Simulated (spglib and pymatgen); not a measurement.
This cell was written in a non-standard basis with a shifted origin.

```
CELL_PARAMETERS angstrom
     -1.85762    -0.26384     8.77539
      0.51851    -8.75653    -1.89267
      3.29417    -7.36124     0.47601
ATOMIC_POSITIONS crystal
  F  0.06996 0.05817 0.90498
  F  0.02668 0.51967 0.17738
  F  0.33606 0.82905 0.09082
  F  0.78260 0.27239 0.63730
  F  0.56996 0.06295 0.09082
  F  0.29278 0.28099 0.37278
  F  0.58014 0.06993 0.63730
  F  0.83606 0.82427 0.37278
  F  0.28260 0.27401 0.93322
  F  0.79278 0.28577 0.17738
  F  0.52668 0.51489 0.90498
  F  0.08014 0.07155 0.33814
  O  0.55312 0.55376 0.38295
  O  0.30962 0.79018 0.64653
  O  0.05312 0.53368 0.64653
  O  0.80962 0.81026 0.86995
  V  0.54434 0.95414 0.99135
  V  0.31840 0.38980 0.05569
  V  0.04434 0.11574 0.05569
  V  0.81840 0.22820 0.44323
```

What is the symmetry of this crystal? Give space group, standard cell and sites.

Tetragonal, point group -42m, Pearson symbol tP20; the primitive cell holds 20 atoms. Sites, in one of the equivalent choices of origin:

Space group P-42₁m (No. 113); a = b = 8.0787 Å, c = 3.9066 Å, α = β = γ = 90.00°

```json
[
 {"atom": "V", "site": "4e", "symmetry": "..m", "x": "0.1370", "y": "0.3630", "z": "0.1692"},
 {"atom": "O", "site": "4e", "symmetry": "..m", "x": "0.6282", "y": "0.1282", "z": "0.2400"},
 {"atom": "F", "site": "4e", "symmetry": "..m", "x": "0.1012", "y": "0.6012", "z": "0.2492"},
 {"atom": "F", "site": "8f", "symmetry": "1", "x": "0.1114", "y": "0.1547", "z": "0.2524"}
]
```

Coordinates from mp-764274 of the Materials Project (computed, not measured). By spglib and pymatgen, symprec 0.01 Å.
